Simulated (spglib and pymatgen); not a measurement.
Ho$_{2}$SbO$_{2}$ in Imm2

Space group Imm2 (No. 44); a = 3.847 Å, b = 13.301 Å, c = 3.834 Å, α = β = γ = 90.00°

```json
[
 {"atom": "Ho", "site": "4d", "symmetry": "m..", "x": "0.0000", "y": "0.3336", "z": "0.0098"},
 {"atom": "Sb", "site": "2a", "symmetry": "mm2", "x": "0.0000", "y": "0.0000", "z": "0.0343"},
 {"atom": "O", "site": "4d", "symmetry": "m..", "x": "0.0000", "y": "0.2498", "z": "0.5106"}
]
```

Problem. Expand the sites to the full conventional cell.

Solution. 10 atoms, in fractional coordinates:

```csv
atom,x,y,z
Ho,0.0000,0.3336,0.0098
Ho,0.0000,0.6664,0.0098
Ho,0.5000,0.1664,0.5098
Ho,0.5000,0.8336,0.5098
Sb,0.0000,0.0000,0.0343
Sb,0.5000,0.5000,0.5343
O,0.0000,0.2498,0.5106
O,0.0000,0.7502,0.5106
O,0.5000,0.2502,0.0106
O,0.5000,0.7498,0.0106
```

Structure: Materials Project mp-1223926, relaxed with DFT. Worked out with spglib and pymatgen to 0.01 Å.
